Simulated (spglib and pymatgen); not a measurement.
```cif
data_Br6La6
_chemical_formula_sum 'La6 Br6'
_space_group_name_H-M_alt 'R-3m :H'
_space_group_IT_number 166
_space_group_name_Hall '-R 3 2"'
_cell_length_a 4.13209
_cell_length_b 4.13209
_cell_length_c 31.90368
_cell_angle_alpha 90.000
_cell_angle_beta 90.000
_cell_angle_gamma 120.000
loop_
_atom_site_label
_atom_site_type_symbol
_atom_site_symmetry_multiplicity
_atom_site_Wyckoff_symbol
_atom_site_fract_x
_atom_site_fract_y
_atom_site_fract_z
_atom_site_occupancy
La1 La 6 c 0.00000 0.00000 0.11989 1
Br1 Br 6 c 0.00000 0.00000 0.39257 1
```

**Question.** Compute the powder pattern for Cu Kα radiation (λ = 1.54184 Å).

**Answer.** Simulated powder pattern, Cu Kα, λ = 1.54184 Å (kinematic, ideal powder, no thermal factors, no anomalous dispersion; the 30 strongest lines at most, above 1 %, up to 2θ = 90°):

```tsv
2θ (°)	I/Imax (%)	hkl
8.31	28	(0003)
16.67	15	(0006)
25.04	3.1	(1 0 -1 1)
27.32	100	(1 0 -1 4)
31.79	7.7	(1 0 -1 7)
33.65	44	(0 1 -1 8)
33.71	9.3	(0 0 0 12)
37.78	13	(1 0 -1 10)
40.02	6.8	(0 1 -1 11)
43.82	30	(1 1 -2 0)
44.68	2.9	(1 1 -2 3)
47.20	5.9	(1 1 -2 6)
47.29	10.0	(0 1 -1 14)
51.56	2.9	(0 0 0 18)
52.41	16	(0 2 -2 4)
52.54	3.8	(1 0 -1 16)
56.36	9.9	(2 0 -2 8)
56.40	12	(1 1 -2 12)
59.21	3.4	(0 2 -2 10)
62.69	4.6	(1 1 -2 15)
66.43	3.6	(2 0 -2 14)
69.93	6.9	(1 1 -2 18)
70.00	3.1	(1 0 -1 22)
70.64	13	(2 1 -3 4)
74.01	8.9	(1 2 -3 8)
76.50	3.3	(2 1 -3 10)
78.08	4.0	(1 1 -2 21)
79.79	3.1	(1 0 -1 25)
80.53	5.1	(3 0 -3 0)
83.03	4.0	(1 2 -3 14)
```

Coordinates from mp-27679 of the Materials Project (computed, not measured). By spglib and pymatgen, symprec 0.01 Å.
